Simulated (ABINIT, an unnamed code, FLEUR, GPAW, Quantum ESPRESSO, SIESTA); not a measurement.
**Mg6ZnCu (P1, 8 atoms in the cell) computed with different codes at matched settings**

Self-consistent single point.

```
CELL_PARAMETERS angstrom
      4.83797     0.00000     0.00000
      0.00000     3.12852     5.17206
      0.00000    -3.12852     5.17206
ATOMIC_POSITIONS crystal
  Mg 0.49215 0.83745 0.31998
  Mg 0.50830 0.34585 0.81726
  Mg 0.00807 0.63960 0.19294
  Mg 0.00292 0.16323 0.65408
  Mg 0.01422 0.66875 0.66639
  Mg 0.00578 0.17090 0.16128
  Zn 0.48968 0.83504 0.84141
  Cu 0.47888 0.33920 0.34668
```

Shared settings, as the unnamed code writes them: kpoints.mp_grid.grid = 2 2 2; scf.occupations.method = gaussian; scf.occupations.width = 0.0037 Ry. Potentials and cutoffs stand in the table.

| code | model | pressure (GPa) | largest force (eV/Å) | cutoff |
|---|---|---|---|---|
| GPAW | PBEsol, GPAW PAW datasets PBEsol (made by gpaw-setup) | -1.31 | 0.702 | 800 eV |
| Quantum ESPRESSO | PBEsol, SSSP 1.1.2 efficiency (PBE) pseudopotentials | -1.53 | 0.704 | 50 Ry |
| SIESTA | GGA PBEsol, numerical atomic orbitals DZP, PseudoDojo PBEsol standard norm-conserving potentials (rewritten from UPF to PSML) | -0.40 | – | grid 350 Ry |
| ABINIT | PBEsol, PAW (JTH v2.0 PBE PAW, files made for PBE) | -1.39 | 0.698 | 30 Ha |
| FLEUR | PBEsol, all-electron FLAPW (FLEUR), scalar-relativistic valence | – | 0.698 | Kmax 4.1 1/bohr |
| unnamed code | PBEsol, PAW files made with PBE | -1.34 | 0.697 | default |

Size of the force on each atom (eV/Å): Sizes of forces hide their directions.

| code | Mg1 | Mg2 | Mg3 | Mg4 | Mg5 | Mg6 | Zn7 | Cu8 |
|---|---|---|---|---|---|---|---|---|
| GPAW | 0.479 | 0.175 | 0.702 | 0.319 | 0.504 | 0.213 | 0.271 | 0.288 |
| Quantum ESPRESSO | 0.482 | 0.175 | 0.704 | 0.315 | 0.508 | 0.221 | 0.270 | 0.284 |
| ABINIT | 0.478 | 0.179 | 0.698 | 0.314 | 0.505 | 0.218 | 0.272 | 0.285 |
| FLEUR | 0.478 | 0.174 | 0.698 | 0.312 | 0.503 | 0.219 | 0.273 | 0.288 |
| unnamed code | 0.477 | 0.173 | 0.697 | 0.312 | 0.503 | 0.218 | 0.270 | 0.282 |

A dash marks a value that a program does not give, or that is left out as unsure.

On the unnamed code's run: spin polarisation is off.

The spread over the programs that give each value: pressure within 1.13 GPa; largest force within 0.007 eV/Å.

SIESTA uses small atom-centred bases, whose incompleteness enters pressures, forces and empty levels differently from a plane-wave cutoff. FLEUR treats all electrons, but the usual bases taken here (sphere radii, linearisation, local orbitals, empty states) were not tested for convergence, so the values are no reference for the others. The unnamed code's pressure is given at a fixed set of plane waves, as the other plane-wave codes print theirs.

On the base mesh (3 3 3) the same programs gave: the unnamed code pressure -0.45 GPa; Quantum ESPRESSO pressure -0.63 GPa; ABINIT pressure -0.50 GPa; GPAW pressure -0.41 GPa; SIESTA pressure 0.35 GPa.

The values differ from the base mesh's, so the mesh still matters here: the table compares the programs at equal settings.

The starting cell comes from a database of computed structures (which also holds hypothetical and non-ambient phases and stackings), without a prior relaxation at this level. Its atoms were displaced at random from the sites of space group no. 38.

Left out of this page: CP2K (unsound by tests on forces, stress, charge or solver warnings).

Keys are those of the unnamed code.
